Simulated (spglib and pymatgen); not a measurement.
## NbTe4: a form to analyse

Space group P4/mcc (No. 124); a = b = 6.6225 Å, c = 6.9463 Å, α = β = γ = 90.00°

| atom | site | symmetry | x | y | z |
|---|---|---|---|---|---|
| Nb | 2a | 422 | 0.0000 | 0.0000 | 0.2500 |
| Te | 8m | m.. | 0.3234 | 0.1386 | 0.0000 |

### Question
List the spots of the zero-order Laue zone for the beam along [112].

### Answer
one of each Friedel pair, out to 0.82 1/Å (kinematic intensities, thin crystal, no double diffraction; above 0.5 % of the strongest):

| hkl | g (1/Å) | d (Å) | I (%) |
|---|---|---|---|
| 1 -1 0 | 0.214 | 4.683 | 3.8 |
| 2 -2 0 | 0.427 | 2.341 | 36 |
| 3 -1 -1 | 0.499 | 2.005 | 24 |
| 1 -3 1 | 0.499 | 2.005 | 24 |
| 2 2 -2 | 0.515 | 1.941 | 3.0 |
| 3 1 -2 | 0.558 | 1.793 | 20 |
| 1 3 -2 | 0.558 | 1.793 | 20 |
| 3 -3 0 | 0.641 | 1.561 | 68 |
| 4 0 -2 | 0.669 | 1.495 | 100 |
| 0 4 -2 | 0.669 | 1.495 | 100 |
| 4 -2 -1 | 0.690 | 1.448 | 16 |
| 2 -4 1 | 0.690 | 1.448 | 16 |
| 4 2 -3 | 0.802 | 1.248 | 12 |
| 2 4 -3 | 0.802 | 1.248 | 12 |
| 5 -1 -2 | 0.822 | 1.217 | 13 |
| 1 -5 2 | 0.822 | 1.217 | 13 |

Structure: Materials Project mp-20196, relaxed with DFT. Worked out with spglib and pymatgen to 0.01 Å.
